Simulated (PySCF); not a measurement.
Gas-phase reaction: BF3 + HF ⇌ BH + 2 F2

Method: PySCF energies plus ideal-gas RRHO corrections (1 bar). The comparison is the NASA 1993 polynomial table, which mixes measured and estimated data. † marks an energy on the PBE0/def2-TZVP geometry and frequencies; other levels use their own. CCSD(T) freezes the core. 6-31G* has spherical d functions here. All species are closed-shell singlets. B3LYP is the form with VWN-RPA correlation. CCSD(T) isn't extrapolated to the basis-set limit; its ΔH°(298 K) is 1830.0 kJ in def2-SVP and 1833.7 kJ in def2-TZVPP. The harmonic model lacks anharmonicity and excited electronic states, which grow with temperature; levels with a mode under 35 cm⁻¹ are left out. The table's entry may be an old estimate for BH (not checked at source).

```json
[
 {"level": "table", "ΔH°(298 K), kJ": "1850.8", "minus table": "-", "ΔG°(1200 K), kJ": "1666.6"},
 {"level": "B3LYP/6-31G*", "ΔH°(298 K), kJ": "1784.5", "minus table": "-66.3", "ΔG°(1200 K), kJ": "1603.5"},
 {"level": "B3LYP/def2-TZVP†", "ΔH°(298 K), kJ": "1830.3", "minus table": "-20.5", "ΔG°(1200 K), kJ": "1650.3"},
 {"level": "CCSD(T)/def2-SVP†", "ΔH°(298 K), kJ": "1830.0", "minus table": "-20.8", "ΔG°(1200 K), kJ": "1649.9"},
 {"level": "HF/6-31G*", "ΔH°(298 K), kJ": "1882.8", "minus table": "32.0", "ΔG°(1200 K), kJ": "1702.3"},
 {"level": "HF/def2-TZVP†", "ΔH°(298 K), kJ": "1918.6", "minus table": "67.8", "ΔG°(1200 K), kJ": "1738.6"},
 {"level": "PBE0/def2-SVP†", "ΔH°(298 K), kJ": "1873.4", "minus table": "22.6", "ΔG°(1200 K), kJ": "1693.4"},
 {"level": "r2SCAN/def2-TZVP†", "ΔH°(298 K), kJ": "1864.9", "minus table": "14.1", "ΔG°(1200 K), kJ": "1684.9"}
]
```
